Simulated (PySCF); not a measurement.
Gas-phase reaction: 4 Sn(OH)2 → SnH4 + 3 SnO2 + 2 H2O

Computed with PySCF and rigid-rotor harmonic-oscillator thermochemistry at 1 bar. † marks an energy on the PBE0/def2-TZVP geometry and frequencies. MP2 and CCSD(T) freeze the core. All species are closed-shell singlets. B3LYP is the form with VWN-RPA correlation. Sn: scalar-relativistic def2 core potential, no spin-orbit coupling. Sn(OH)2, SnO2: computed as isolated molecules; such fragments, hydroxides, amides, oligomers or adducts are transient or little studied in the gas. MP2 isn't extrapolated to the basis-set limit; its ΔH°(298 K) is 1251.1 kJ in def2-SVP and 1240.5 kJ in def2-TZVPP. CCSD(T) isn't extrapolated to the basis-set limit; its ΔH°(298 K) is 1305.1 kJ in def2-SVP and 1271.5 kJ in def2-TZVPP. The harmonic model lacks anharmonicity and excited electronic states, which grow with temperature; levels with a mode under 35 cm⁻¹ are left out. Internal rotation in Sn(OH)2 is treated as a harmonic vibration of one conformer, which makes the entropy rough. Warning, large T1 diagnostic: SnO2 (CCSD(T)/def2-TZVPP†).

| level | ΔE electronic, kJ | ΔH°(298 K), kJ | ΔS°(298 K), J/K | ΔG°(1200 K), kJ |
|---|---|---|---|---|
| B3LYP/def2-TZVP† | 1371 | 1330 | 194 | 1114 |
| BLYP/def2-TZVP† | 1254 | 1213 | 194 | 997 |
| CCSD(T)/def2-TZVPP† | 1313 | 1271 | 194 | 1055 |
| MP2/def2-TZVPP† | 1282 | 1241 | 194 | 1024 |
| PBE/def2-TZVP† | 1253 | 1212 | 194 | 996 |
| PBE0/def2-QZVP† | 1391 | 1350 | 194 | 1134 |
| r2SCAN/def2-TZVP† | 1327 | 1286 | 194 | 1069 |
ΔH° is lowest at PBE/def2-TZVP† and highest at PBE0/def2-QZVP†. No reference value is set beside these.
